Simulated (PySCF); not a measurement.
Isomers of C2H3NO2. Isolated molecules, 0 K electronic values unless said otherwise. One relaxed conformer stands for each flexible species; it need not be the lowest. Strings in code marks are SMILES.

The four lowest singlet excitations (Tamm–Dancoff). Calculation: B3LYP-D3(BJ)/def2-TZVP // PBE0-D4/def2-TZVP (PySCF). B3LYP has the VWN-RPA correlation part, as in Gaussian. Excitations are Tamm–Dancoff values on a coarser integration grid. The basis has no diffuse functions, so Rydberg states are missing or too high.

| state | energy (eV) | wavelength (nm) | oscillator strength |
|---|---|---|---|
| S1 | 4.30 | 288 | 0.001 |
| S2 | 5.70 | 217 | 0.010 |
| S3 | 6.44 | 193 | 0.095 |
| S4 | 6.73 | 184 | 0.158 |

Question: Say which member gives these states.
A) `O=C/N=C/O` (O–C–N–C torsion 34°, N–C–O–H torsion 2°)
B) `C=NC(=O)O` (C–N–C–O torsion 65°, O–C–O–H torsion 0°)
C) `O=CNC=O` (O–C–N–C torsion 0°, C–N–C–O torsion 0°)
D) `[H]/N=C/OC=O` (N–C–O–C torsion 180°, C–O–C–O torsion 0°)

Answer: A, `O=C/N=C/O` (O–C–N–C torsion 34°, N–C–O–H torsion 2°)
